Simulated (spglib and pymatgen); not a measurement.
Space group Amm2 (No. 38); a = 5.1617 Å, b = 3.2838 Å, c = 16.2533 Å, α = β = γ = 90.00°

```
atom  site  symmetry       x       y       z
----  ----  --------  ------  ------  ------
Mg      2a       mm2  0.0000  0.0000  0.0055
Mg      2a       mm2  0.0000  0.0000  0.6712
Mg      2a       mm2  0.0000  0.0000  0.3349
Mg      2b       mm2  0.5000  0.5000  0.0526
Mg      2b       mm2  0.5000  0.5000  0.3864
Sc      2b       mm2  0.5000  0.5000  0.7160
```

Question: Which reflections appear in the electron diffraction pattern down [110]?

Answer: one of each Friedel pair, out to 0.72 1/Å (kinematic intensities, thin crystal, no double diffraction; above 0.5 % of the strongest):

```tsv
hkl	g (1/Å)	d (Å)	I (%)
002	0.123	8.127	9.1
004	0.246	4.063	3.9
1 -1 1	0.366	2.731	1.9
1 -1 -1	0.366	2.731	1.9
006	0.369	2.709	60
1 -1 3	0.405	2.467	100
1 -1 -3	0.405	2.467	100
1 -1 5	0.474	2.109	1.5
1 -1 -5	0.474	2.109	1.5
008	0.492	2.032	1.2
1 -1 7	0.562	1.780	1.2
1 -1 -7	0.562	1.780	1.2
0 0 10	0.615	1.625	1.4
1 -1 9	0.661	1.513	2.8
1 -1 -9	0.661	1.513	2.8
2 -2 0	0.722	1.385	32
```

Coordinates from mp-1185829 of the Materials Project (computed, not measured). (spglib and pymatgen; tolerance 0.01 Å.)
